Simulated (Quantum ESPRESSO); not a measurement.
**Rb2LiBiCl6 (Fm-3m) under strain**

```yaml
crystal:
  lattice:
    - [0.00000, 5.31407, 5.31407]
    - [5.31407, 0.00000, 5.31407]
    - [5.31407, 5.31407, 0.00000]
  atoms:
    - { symbol: Rb, position: [0.75000, 0.75000, 0.75000] }
    - { symbol: Rb, position: [0.25000, 0.25000, 0.25000] }
    - { symbol: Li, position: [0.50000, 0.50000, 0.50000] }
    - { symbol: Bi, position: [0.00000, 0.00000, 0.00000] }
    - { symbol: Cl, position: [0.74454, 0.25546, 0.25546] }
    - { symbol: Cl, position: [0.25546, 0.74454, 0.74454] }
    - { symbol: Cl, position: [0.25546, 0.74454, 0.25546] }
    - { symbol: Cl, position: [0.74454, 0.25546, 0.74454] }
    - { symbol: Cl, position: [0.25546, 0.25546, 0.74454] }
    - { symbol: Cl, position: [0.74454, 0.74454, 0.25546] }
```
The geometry is a computed Materials Project entry, not a measured one. It is Rb2LiBiCl6 in Fm-3m; whether this form has been observed was not checked. Stability against distortions was not tested.

Isotropic strain: all lattice vectors are scaled together, so the volume changes by about three times as much; fractional positions kept.

Method: field gradients by PBE PAW (JTH datasets; density from pw.x of a modified build of Quantum ESPRESSO, gradients reconstructed from it by a script), 25 Ha, k-mesh 4×4×4 through Γ. Values are those of the named site's first atom. Cores are frozen. Against all-electron runs on small test molecules, this scheme's |Vzz| missed by +6 % on Li, −3 to −9 % on Cl. Rb, Bi had no test against all-electron runs. Spin–orbit coupling is left out, a limit on Bi.

Unchanged cell: Vzz Cl (a.u.) = 1.046.

How do these values move along the path (lattice scale factor: 0.98, 1.02)?


```json
[
 {"lattice scale factor": "0.98", "Vzz Cl (a.u.)": "0.973"},
 {"lattice scale factor": "1", "Vzz Cl (a.u.)": "1.046"},
 {"lattice scale factor": "1.02", "Vzz Cl (a.u.)": "1.115"}
]
```
